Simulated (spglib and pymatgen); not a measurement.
**VAgH₂O₄ in Pnma**

```cif
data_H8Ag4O16V4
_chemical_formula_sum 'V4 Ag4 H8 O16'
_space_group_name_H-M_alt 'Pnma'
_space_group_IT_number 62
_space_group_name_Hall '-P 2ac 2n'
_cell_length_a 7.24473
_cell_length_b 3.70238
_cell_length_c 15.86017
_cell_angle_alpha 90.000
_cell_angle_beta 90.000
_cell_angle_gamma 90.000
loop_
_space_group_symop_operation_xyz
  'x, y, z'
  '-x, -y, -z'
  '-x+1/2, -y, z+1/2'
  'x+1/2, y, -z+1/2'
  'x+1/2, -y+1/2, -z+1/2'
  '-x+1/2, y+1/2, z+1/2'
  '-x, y+1/2, -z'
  'x, -y+1/2, z'
loop_
_atom_site_label
_atom_site_type_symbol
_atom_site_symmetry_multiplicity
_atom_site_Wyckoff_symbol
_atom_site_fract_x
_atom_site_fract_y
_atom_site_fract_z
_atom_site_occupancy
V1 V 4 c 0.12546 0.75000 0.44353 1
Ag1 Ag 4 c 0.06128 0.25000 0.09490 1
H1 H 8 d 0.13188 0.04200 0.26119 1
O1 O 4 c 0.13781 0.25000 0.95488 1
O2 O 4 c 0.08650 0.25000 0.47443 1
O3 O 4 c 0.16868 0.25000 0.22531 1
O4 O 4 c 0.07757 0.75000 0.34099 1
```

Q: How many optical modes are there at Γ, of which symmetry, and which show in IR and Raman spectra?

A: Point group mmm, 32 atoms in the primitive cell, 96 modes. Γ = 15Ag + 9B1g + 15B2g + 9B3g + 9Au + 15B1u + 9B2u + 15B3u. Acoustic: B1u + B2u + B3u. IR active: 14B1u + 8B2u + 14B3u. Raman active: 15Ag + 9B1g + 15B2g + 9B3g. Silent: 9Au. (Labels as in phonopy's character tables, standard setting.)

Structure: Materials Project mp-24576, relaxed with DFT. Worked out with spglib and pymatgen to 0.01 Å.
